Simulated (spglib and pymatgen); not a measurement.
**NdGa2Co3: a form to analyse**

A powder of NdGa2Co3 is hexagonal.

Simulated powder pattern, Cu Kα, λ = 1.54184 Å (kinematic, ideal powder, no thermal factors, no anomalous dispersion; the 18 strongest lines at most, above 1 %, up to 2θ = 90°):

```
2θ (°)  I/Imax (%)
------  ----------
25.76           27
32.53           43
34.16           64
38.23           68
39.65           55
41.65          100
46.40           42
47.23           41
59.57           26
61.16           14
63.32           26
63.87           18
66.29           16
67.49          8.7
71.01           11
71.96           24
80.71           13
83.96           12
```

### Question
Index the lines and give the lattice centring and cell parameters.

### Answer
Centring P, a = b = 9.0915 Å, c = 3.8489 Å, α = β = 90.00°, γ = 120.00°. Lines: 25.76° (1 0 -1 1), 32.53° (2 0 -2 1), 34.16° (3 0 -3 0), 38.23° (2 1 -3 1), 39.65° (2 2 -4 0), 41.65° (3 0 -3 1), 46.40° (2 2 -4 1), 47.23° (0002), 59.57° (3 0 -3 2), 61.16° (3 3 -6 0), 63.32° (2 2 -4 2), 63.87° (5 0 -5 1), 66.29° (3 3 -6 1), 67.49° (4 2 -6 1), 71.01° (5 1 -6 1), 71.96° (6 0 -6 0), 80.71° (3 3 -6 2), 83.96° (3 0 -3 3). The structure behind the pattern has space group P6/mmm (No. 191); the lines alone need not fix it.

The structure is the DFT-relaxed one (GGA, GGA+U or r2SCAN) of Materials Project entry mp-1189391. (spglib and pymatgen; tolerance 0.01 Å.)
